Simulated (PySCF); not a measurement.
Gas-phase reaction: InCl₂ + HCl = InH + 3 Cl

Method: PySCF energies (xtb for GFN2) plus ideal-gas RRHO corrections (1 bar). † marks an energy on the PBE0/def2-TZVP geometry and frequencies; other levels use their own. Open shells (unrestricted): InCl₂ (multiplicity 2), Cl (multiplicity 2, electronic degeneracy 6); the rest are closed-shell singlets. GFN2 has no spin-polarisation term. Spin-orbit splitting is ignored; it lowers the true energy and changes the entropy of Cl. B3LYP is the form with VWN-RPA correlation. In: scalar-relativistic def2 core potential, no spin-orbit coupling. InCl₂, InH: computed as isolated molecules; such fragments, hydroxides, amides, oligomers or adducts are transient or little studied in the gas. The harmonic model lacks anharmonicity and excited electronic states, which grow with temperature; levels with a mode under 35 cm⁻¹ are left out. Soft modes under 120 cm⁻¹ make the harmonic entropy rough for InCl₂.

ΔH° and ΔS° at 298 K: B3LYP/def2-TZVP† 758 kJ, 212 J/K; GFN2-xTB 775 kJ, 205 J/K; HF/def2-TZVP† 600 kJ, 212 J/K; M06-2X/def2-TZVP† 827 kJ, 212 J/K; PBE/def2-SVP 813 kJ, 209 J/K.

Question: With the heat capacities included, give log10 K (1 bar) at 800, 1400, 1600, 1800, 2000 K from B3LYP/def2-TZVP†, GFN2-xTB, HF/def2-TZVP†, M06-2X/def2-TZVP†, PBE/def2-SVP.

Answer: 
| T (K) | B3LYP/def2-TZVP† | GFN2-xTB | HF/def2-TZVP† | M06-2X/def2-TZVP† | PBE/def2-SVP |
|---|---|---|---|---|---|
| 800 | -38.3 | -39.8 | -28.0 | -42.8 | -42.0 |
| 1400 | -16.9 | -17.9 | -11.0 | -19.5 | -19.1 |
| 1600 | -13.3 | -14.2 | -8.2 | -15.6 | -15.3 |
| 1800 | -10.6 | -11.4 | -6.0 | -12.6 | -12.3 |
| 2000 | -8.3 | -9.1 | -4.2 | -10.1 | -9.9 |
